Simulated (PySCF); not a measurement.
Gas-phase reaction: Zn + 2 H + O2 → Zn(OH)2

Method: PySCF energies plus ideal-gas RRHO corrections (1 bar). † marks an energy on the PBE0/def2-TZVP geometry and frequencies. MP2 and CCSD(T) freeze the core. Open shells (unrestricted): H (multiplicity 2), O2 (multiplicity 3); the rest are closed-shell singlets. Zn: all electrons, no relativistic terms. No R ln 2 is added for the mirror-image form of Zn(OH)2. Zn(OH)2: computed as isolated molecules; such fragments, hydroxides, amides, oligomers or adducts are transient or little studied in the gas. MP2 isn't extrapolated to the basis-set limit; its ΔH°(298 K) is -875.9 kJ in def2-SVP and -963.2 kJ in def2-TZVPP. CCSD(T) isn't extrapolated to the basis-set limit; its ΔH°(298 K) is -850.8 kJ in def2-SVP and -936.6 kJ in def2-TZVPP. The harmonic model lacks anharmonicity and excited electronic states, which grow with temperature; levels with a mode under 35 cm⁻¹ are left out.

ΔH° and ΔS° at 298 K: CCSD(T)/def2-TZVPP† -937 kJ, -309 J/K; MP2/def2-SVP† -876 kJ, -309 J/K; PBE/def2-TZVP† -870 kJ, -309 J/K; PBE0/def2-SVP† -861 kJ, -309 J/K.

Q: With the heat capacities included, give log10 K (1 bar) at 500, 600, 1200, 1400, 1600 K from CCSD(T)/def2-TZVPP†, MP2/def2-SVP†, PBE/def2-TZVP†, PBE0/def2-SVP†.

A: 
| T (K) | CCSD(T)/def2-TZVPP† | MP2/def2-SVP† | PBE/def2-TZVP† | PBE0/def2-SVP† |
|---|---|---|---|---|
| 500 | 81.6 | 75.2 | 74.6 | 73.6 |
| 600 | 65.2 | 59.9 | 59.4 | 58.6 |
| 1200 | 24.2 | 21.5 | 21.3 | 20.9 |
| 1400 | 18.3 | 16.0 | 15.8 | 15.5 |
| 1600 | 13.9 | 11.9 | 11.7 | 11.4 |
